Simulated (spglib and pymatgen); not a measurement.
**NiGePd: a form to analyse**

```cif
data_Ge2Ni2Pd2
_chemical_formula_sum 'Ni2 Ge2 Pd2'
_space_group_name_H-M_alt 'P4/nmm :1'
_space_group_IT_number 129
_space_group_name_Hall 'P 4ab 2ab -1ab'
_cell_length_a 3.60946
_cell_length_b 3.60946
_cell_length_c 6.21631
_cell_angle_alpha 90.000
_cell_angle_beta 90.000
_cell_angle_gamma 90.000
loop_
_space_group_symop_operation_xyz
  'x, y, z'
  '-y+1/2, x+1/2, z'
  '-x, -y, z'
  'y+1/2, -x+1/2, z'
  'x+1/2, -y+1/2, -z'
  '-y, -x, -z'
  '-x+1/2, y+1/2, -z'
  'y, x, -z'
  '-x+1/2, -y+1/2, -z'
  'y, -x, -z'
  'x+1/2, y+1/2, -z'
  '-y, x, -z'
  '-x, y, z'
  'y+1/2, x+1/2, z'
  'x, -y, z'
  '-y+1/2, -x+1/2, z'
loop_
_atom_site_label
_atom_site_type_symbol
_atom_site_symmetry_multiplicity
_atom_site_Wyckoff_symbol
_atom_site_fract_x
_atom_site_fract_y
_atom_site_fract_z
_atom_site_occupancy
Ni1 Ni 2 a 0.00000 0.00000 0.00000 1
Ge1 Ge 2 c 0.50000 0.00000 0.24401 1
Pd1 Pd 2 c 0.00000 0.50000 0.36025 1
```

Task: List the strongest reflections for neutron radiation (λ = 1.5401 Å).

Result: Simulated powder pattern, neutron, λ = 1.5401 Å (kinematic, ideal powder, no thermal factors, coherent scattering alone; the 30 strongest lines at most, above 1 %, up to 2θ = 90°):

| 2θ (°) | d (Å) | I/Imax (%) | hkl |
|---|---|---|---|
| 14.23 | 6.216 | 28 | (001) |
| 28.56 | 3.121 | 8.2 | (101) |
| 35.12 | 2.552 | 3.0 | (110) |
| 38.07 | 2.361 | 69 | (111) |
| 38.17 | 2.355 | 15 | (102) |
| 43.63 | 2.072 | 15 | (003) |
| 45.96 | 1.972 | 100 | (112) |
| 50.51 | 1.805 | 66 | (200) |
| 50.75 | 1.797 | 27 | (103) |
| 52.76 | 1.733 | 9.7 | (201) |
| 57.20 | 1.609 | 6.7 | (113) |
| 59.06 | 1.562 | 4.6 | (211) |
| 59.41 | 1.554 | 7.1 | (004) |
| 65.03 | 1.433 | 12 | (212) |
| 65.30 | 1.427 | 1.7 | (104) |
| 68.92 | 1.361 | 29 | (203) |
| 70.92 | 1.327 | 8.0 | (114) |
| 74.23 | 1.276 | 38 | (220) |
| 74.42 | 1.273 | 31 | (213) |
| 76.05 | 1.250 | 5.7 | (221) |
| 76.54 | 1.243 | 5.7 | (005) |
| 81.37 | 1.181 | 1.5 | (301) |
| 81.67 | 1.178 | 19 | (204) |
| 81.85 | 1.175 | 21 | (105) |
| 84.85 | 1.141 | 1.6 | (310) |
| 86.62 | 1.123 | 41 | (311) |
| 86.68 | 1.122 | 4.4 | (302) |
| 86.92 | 1.120 | 2.4 | (214) |
| 87.09 | 1.118 | 5.1 | (115) |

Structure: Materials Project mp-3274, relaxed with DFT. (spglib and pymatgen; tolerance 0.01 Å.)
